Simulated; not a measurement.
**Moving the knobs of a GW run on BiAs (buckled honeycomb monolayer)**

A base run on BiAs (buckled honeycomb monolayer), then changed inputs.

Calculated with an electronic-structure code; G0W0 on PBEsol, plane waves, PAW; PAW set soft_1.

**1. Starting point**

The cell holds 2 atoms: 1 As and 1 Bi. Its edges and angles: a = 3.930 Å, b = 3.930 Å, c = 26.300 Å, α = 90.0°, β = 90.0°, γ = 120.0°. Vacuum lies along c.

Structure file:

```cif
data_structure
_symmetry_space_group_name_H-M 'P 1'
_symmetry_Int_Tables_number 1
_cell_length_a 3.9304
_cell_length_b 3.9304
_cell_length_c 26.3000
_cell_angle_alpha 90.000
_cell_angle_beta 90.000
_cell_angle_gamma 120.000
_cell_volume 351.86
loop_
_atom_site_label
_atom_site_type_symbol
_atom_site_fract_x
_atom_site_fract_y
_atom_site_fract_z
_atom_site_occupancy
As1 As 0.33333 0.66667 0.47063 1
Bi2 Bi 0.66667 0.33333 0.52937 1
```

The structure was relaxed with PBEsol. The runs that relaxed it are not among those shown. Spin-orbit coupling is left out unless a step names it. The Coulomb interaction is cut off across the vacuum.

**2. The base run: 6×6×1 mesh, 317 empty bands, screening to 54 eV, PAW set soft_1 files**

G0W0 replaces the xc potential by the self-energy, built once from these orbitals. Only a window of levels is corrected, while the sums run over the empty bands that the input names. This step takes PAW set soft_1 files.

Contents of input.yaml:

```yaml
crystal:
  lattice:
    - [3.9304314177, 0.0, 0.0]
    - [-1.9652157088, 3.4038534556, 0.0]
    - [0.0, 0.0, 26.3]
  atoms:
    - { symbol: As, position: [0.3333333333, 0.6666666667, 0.4706278333] }
    - { symbol: Bi, position: [0.6666666667, 0.3333333333, 0.5293721667] }
  periodic: [true, true, false]
kpoints:
  mp_grid: { grid: [6, 6, 1] }
hamiltonian:
  xc: pbesol
  pseudopotentials: { kind: paw, paw: { folder: soft_1 }, xc_functional: pbe }
scf:
  occupations: { method: fixed }
gw:
  n_empty_bands: 317
  ecut_chi: 54.0
  qp_bands: [v2, c2]
  qp_kpoints: band_edges
  screening: { model: contour_deformation }
```

Started as:

```console
dft run input.yaml --threads 4 --pin off --max-ram 17510MiB --backend cpu --events-out ev --progress --plain --runs-dir out
```

Numbers of over 12 decimals in the logs are rounded to 6 here.

What it wrote:

```text
Engine: dft, x86_64-unknown-linux-gnu
Pseudopotentials: kind: paw
Pseudopotential: As, paw, valence charge 15, recommended cutoff 420 eV (normal), soft_1/As.paw
Pseudopotential: Bi, paw, valence charge 15, recommended cutoff 420 eV (normal), soft_1/Bi.paw
Functional definition: PBEsol
  exchange = pbesol_x
  correlation = pbesol_c
Crystal: 2 atoms, lattice volume = 351.858 Å³
Basis set: ecut = 420 eV, 6951 PW (Γ)
Bands: 19, of which v1, the nominal top of the filled ones, is band 15 counted from 1 (14 counted from 0)
Symmetry: 6 space group operations
Space group: P3m1 (ITA 156), of the structure as read, at distance tolerance 7.1e-5 Å
k-points: 7 of 36 (time reversal used)
Non-local potential: As, projectors of the file, l = 0: 2, l = 1: 2, l = 2: 3, l = 3: 1
Non-local potential: Bi, projectors of the file, l = 0: 2, l = 1: 2, l = 2: 2, l = 3: 1
PAW form: soft (Blöchl's): semilocal exchange-correlation on the pseudo side does not see the compensation charge
PAW frozen core: As, regenerated for the run's functional, and the local potential with it (the file was generated under x = pbe(κ = 0.804, μ = 0.219515), c = pbe(β = 0.066725))
PAW frozen core: Bi, regenerated for the run's functional, and the local potential with it (the file was generated under x = pbe(κ = 0.804, μ = 0.219515), c = pbe(β = 0.066725))
PAW one-centre angular grid: As, 590 points (default); XC on 64 Gauss nodes
PAW one-centre angular grid: Bi, 590 points (default); XC on 64 Gauss nodes
Initial density: superposition of atomic densities (neutral atoms: chi_scale 0, normalization atom)
Initial wavefunctions: pseudopotential atomic-orbital guess
Functional: x = pbesol(κ = 0.804, μ = 0.123457), c = pbesol(β = 0.046)
SCF iter   1: F=—  HF=-17057.313655 eV  |F-HF|=—  |Δ(HF+E_count)|=         —  Δρ=1.10e-2  dr2=1.69e0  ethr=3.10e-3  ⟨swp⟩=7.0  Hψ=736  notcnv=0  defer=11
preconditioner: auto → none  [insulator: Δε(μ)=1.419 eV  Ē_g=9.051 eV  n_scr=14 (ndim 8)  ℏωp=6.3 eV  f_vac=0.769  ε∞_Penn≈1.5]
SCF iter   2: F=—  HF=-17058.833691 eV  |F-HF|=—  |Δ(HF+E_count)|=    1.52e0  Δρ=1.92e-2  dr2=1.71e1  ethr=3.10e-3  ⟨swp⟩=5.1  Hψ=377  notcnv=0  defer=13  recentre
SCF iter   3: F=—  HF=-17057.137641 eV  |F-HF|=—  |Δ(HF+E_count)|=    1.70e0  Δρ=6.86e-3  dr2=4.24e-1  ethr=3.10e-3  ⟨swp⟩=5.0  Hψ=455  notcnv=0  defer=13
SCF iter   4: F=—  HF=-17057.082011 eV  |F-HF|=—  |Δ(HF+E_count)|=   5.56e-2  Δρ=3.40e-3  dr2=3.53e-2  ethr=1.41e-3  ⟨swp⟩=2.9  Hψ=186  notcnv=0  defer=14
SCF iter   5: F=—  HF=-17057.077623 eV  |F-HF|=—  |Δ(HF+E_count)|=   4.39e-3  Δρ=5.51e-4  dr2=5.69e-3  ethr=1.18e-4  ⟨swp⟩=3.7  Hψ=265  notcnv=0  defer=13
SCF iter   6: F=—  HF=-17057.076512 eV  |F-HF|=—  |Δ(HF+E_count)|=   1.11e-3  Δρ=2.90e-4  dr2=3.67e-4  ethr=1.90e-5  ⟨swp⟩=4.4  Hψ=307  notcnv=0  defer=13
[...]
E_local      = -37045.641946  (includes V_loc(G=0)·N_el)
  E_nonlocal   = 18.477179
  E_hartree    = 18259.933814
  E_xc         = -218.948668
  E_vxc        = -202.698622  (∫ρ·V_xc dr)
  E_paw        = -12480.952056  (= ΣΔE_a)
  E_vpaw       = -409.435523  (= ΣTr[D̂ρ^β])
  E_aug_tail   = 0.000205  (compensation charges beyond the density's cutoff)
  E_ewald      = 14058.003040
  E_core_change = 1.056224  (= ΣΔE_core)
  E_smearing   = -0.000000  (= −TS)
  E_closure    = 0.000000  (closes the sum)
  Σ components = -17057.076472   (vs F -17057.076472, Δ=0.00e0)
--- Band table (eV; the first three rows and the last of 7) ---
  k-point 0: bands = [... 11 lower, -12.5388, -5.4840, -4.7687, -4.7687, -3.6508, -1.4669, -1.4669, -0.7589]
  k-point 1: bands = [... 11 lower, -12.5988, -6.7057, -5.3839, -5.3178, -3.0377, -1.5826 (-1.5825°), -1.0386, -0.3206]
  k-point 2: bands = [... 11 lower, -13.1743, -8.0511, -6.0884, -5.7854, -3.5322, -1.5203, -0.7853, 0.4926]
  k-point 6: bands = [... 11 lower, -14.5920, -8.5580, -6.8717, -6.7282, -3.1694, -1.3247, -0.7134, 2.2117]
  ° read free of the cell's end (the report's vacuum.weakly_bound_levels)
--- G₀W₀: contour deformation, 7 samples at zero and on the imaginary axis and 2 off it, 36 q-points, 317 empty bands' worth ---
  eigenvalues of the whole cell's RPA ε∞ on this k-mesh (on a slab, of 1 + 4πα/V) = 1.1551, 6.0422, 6.0422; static W/v taken at q = 0 is 0.392688
  gw.qp_kpoints: band_edges: 6 of 7 stored k-points solved, in 1 pass; an edge of the gap read off the rows below is read off those points alone
    valence top: of the k-points left out ik 4 came nearest to being solved in a further pass, in band 15 (counted from 1, as in the quasiparticle table): it holds the edge there only if its correction is more favourable than any solved in that band by at least 0.635 eV; those differ by 0.171 eV
    conduction bottom: of the k-points left out ik 4 came nearest to being solved in a further pass, in band 16 (counted from 1, as in the quasiparticle table): it holds the edge there only if its correction is more favourable than any solved in that band by at least 0.880 eV; those differ by 0.134 eV
    ik  band        ε_KS         Σx   Σc(E_QP)       V_xc       Z   E_QP_lin       E_QP  E_QP is
     0    14     -4.7687   -15.6059     0.9136   -14.5656  0.6910    -4.8964    -4.8955  root
     0    15     -4.7687   -15.6059     0.9136   -14.5656  0.6910    -4.8964    -4.8955  root
     0    16     -3.6508    -9.1025    -2.9286   -12.5416  0.7128    -3.1189    -3.1403  root
     0    17     -1.4669    -9.6090    -3.6471   -13.8308  0.6673    -0.8747    -0.8923  root
     1    14     -5.3839   -13.5642     1.3128   -11.9141  0.6784    -5.7300    -5.7213  root
     1    15     -5.3178   -15.4351     1.1037   -14.1660  0.6866    -5.4850    -5.4832  root
     1    16     -3.0377    -8.7731    -3.0416   -12.2966  0.7020    -2.5367    -2.5559  root
     1    17     -1.5826    -8.1423    -3.3642   -11.9820  0.7070    -1.0824    -1.1069  root
[...]
6    14     -6.8717   -14.9848     1.9781   -12.7530  0.6340    -7.1320    -7.1254  root
     6    15     -6.7282   -14.9004     1.7909   -12.8121  0.6585    -7.0332    -7.0255  root
     6    16     -3.1694    -7.4370    -3.0324   -10.8483  0.6990    -2.7796    -2.7905  root
     6    17     -1.3247    -7.3814    -3.7327   -11.5135  0.6538    -0.9127    -0.9254  root
[key lines of the parts left out:]
SCF converged after 10 iterations
Free energy (F): -17057.076472 eV
Fermi energy:    -4.768718 eV
```

Elapsed: 45 s, on 4 threads of Intel Xeon 6975P-C (Granite Rapids), shared host; peak memory 3.1 GiB.

This step gave:

```yaml
bands_summed: 332
plane_waves_in_the_screening_matrix: 337
q_points_in_the_mesh: 36
g0w0_gap_on_the_mesh: 1.739 eV
k_of_the_valence_top: 0, 0, 0
k_of_the_conduction_bottom: 0, 0.3333, 0
starting_gap_on_the_mesh: 1.118 eV
z_at_the_valence_top: 0.6910
z_at_the_conduction_bottom: 0.7051
least_direct_g0w0_gap_on_the_computed_points: 1.755 eV
```

The gap on the mesh goes from 1.12 eV to 1.74 eV, a correction of +0.62 eV, though a band edge has moved to another state.

**3. Variant: frequency model**

Edit input.yaml of step 2 so:

```diff
@@ -21,2 +21,2 @@
   qp_kpoints: band_edges
-  screening: { model: contour_deformation }
+  screening: { model: godby_needs }
```

What it wrote:

```text
[...]
Crystal: 2 atoms, lattice volume = 351.858 Å³
Basis set: ecut = 420 eV, 6951 PW (Γ)
Bands: 19, of which v1, the nominal top of the filled ones, is band 15 counted from 1 (14 counted from 0)
Symmetry: 6 space group operations
[...]
k-points: 7 of 36 (time reversal used)
[...]
SCF iter   1: F=—  HF=-17057.313655 eV  |F-HF|=—  |Δ(HF+E_count)|=         —  Δρ=1.10e-2  dr2=1.69e0  ethr=3.10e-3  ⟨swp⟩=7.0  Hψ=736  notcnv=0  defer=11
[...]
SCF iter  10: F=-17057.076472 eV  HF=-17057.076472 eV  |F-HF|=2.81e-8  |Δ(HF+E_count)|=   1.53e-7  Δρ=1.37e-6  dr2=2.77e-8  ethr=3.33e-10  ⟨swp⟩=12.3  Hψ=887  notcnv=0
SCF 1 converged in 10 iterations: F = -17057.076472 eV  dr2 = 2.77e-8
[...]
NSCF: frozen V_eff on 7 k-points
G₀W₀ screening: q 1/7
[... further progress lines ...]
SCF converged after 10 iterations
Free energy (F): -17057.076472 eV
[...]
Internal energy: -17057.076472 eV  (E = F + TS)
E sigma→0 (E₀):  -17057.076472 eV
Fermi energy:    -4.768718 eV
[...]
--- Band table (eV; the first three rows and the last of 7) ---
  k-point 0: bands = [... 11 lower, -12.5388, -5.4840, -4.7687, -4.7687, -3.6508, -1.4669, -1.4669, -0.7589]
  k-point 1: bands = [... 11 lower, -12.5988, -6.7057, -5.3839, -5.3178, -3.0377, -1.5826 (-1.5825°), -1.0386, -0.3206]
  k-point 2: bands = [... 11 lower, -13.1743, -8.0511, -6.0884, -5.7854, -3.5322, -1.5203, -0.7853, 0.4926]
  k-point 6: bands = [... 11 lower, -14.5920, -8.5580, -6.8717, -6.7282, -3.1694, -1.3247, -0.7134, 2.2117]
  ° read free of the cell's end (the report's vacuum.weakly_bound_levels)
--- G₀W₀: ω_p = 31.0317 eV, 36 q-points, 317 empty bands' worth ---
[...]
GN-PPA: 2148306/3629323 pairs with Re ω̃² < 0 across q-mesh
[...]
0    14     -4.7687   -15.6059     0.8547   -14.5656  0.7643    -4.9547    -4.9543  root
     0    15     -4.7687   -15.6059     0.8547   -14.5656  0.7643    -4.9547    -4.9543  root
     0    16     -3.6508    -9.1025    -2.8858   -12.5416  0.7827    -3.0939    -3.0974  root
     0    17     -1.4669    -9.6090    -3.5451   -13.8308  0.7644    -0.7838    -0.7903  root
     1    14     -5.3839   -13.5642     1.1764   -11.9141  0.7661    -5.8602    -5.8576  root
     1    15     -5.3178   -15.4351     1.0279   -14.1660  0.7629    -5.5596    -5.5590  root
     1    16     -3.0377    -8.7731    -3.0066   -12.2966  0.7766    -2.5177    -2.5209  root
     1    17     -1.5826    -8.1423    -3.2862   -11.9820  0.7790    -1.0248    -1.0290  root
[...]
6    14     -6.8717   -14.9848     1.7928   -12.7530  0.7529    -7.3134    -7.3107  root
     6    15     -6.7282   -14.9004     1.6347   -12.8121  0.7573    -7.1846    -7.1818  root
     6    16     -3.1694    -7.4370    -3.0509   -10.8483  0.7748    -2.8074    -2.8090  root
     6    17     -1.3247    -7.3814    -3.6360   -11.5135  0.7686    -0.8250    -0.8286  root
```

Run time: 50 s. Hardware: 4 threads; peak memory 3 GiB.

The G0W0 gap on the mesh is 1.789 eV.

Against the base:

```
        setting                 base       variant
frequency model  contour deformation  plasmon pole
```

```
                                    quantity  variant   base
                    starting gap on the mesh    1.118  1.118
                        G0W0 gap on the mesh    1.789  1.739
least direct G0W0 gap on the computed points    1.857  1.755
                        Z at the valence top    0.764  0.691
                  Z at the conduction bottom    0.779  0.705
```

**4. Summary of results**

| Property | Result |
| --- | --- |
| base | 1.74 eV, 45 s |
| frequency model | 1.79 eV, 50 s |

What this shows: Frequency model: the gap moves by +0.05 eV. All runs here use a coarse mesh and modest cutoffs; they test settings and are not final values. Where an edge is built on 6p states of lead, bismuth or thallium, scalar-relativistic gaps usually stand too wide, by a few tenths to over one eV. The mesh in the plane is coarse for a sheet; gap and any exciton binding can still move on denser ones. The many-body steps are scalar-relativistic: spin-orbit coupling is not in them.

[Paths, hosts, dates, memory and timing lines, banners, echoed tables and standing remarks are left out of the program output.]

[Logs are printed without paths, hosts, clocks, repeated set-up lines and the standing remarks that a program may print on its own settings, such as how far it seeks lower states.]

[Runs of the session that timed out or met a known fault of the program may be left out.]

[Cells called generated may have been cut or substituted from an entry of the Crystallography Open Database or the Materials Project.]

[Hosts, paths, dates, database ids (printed as entryN), source tags and the programs' standing remarks are cut or masked in the printed files.]
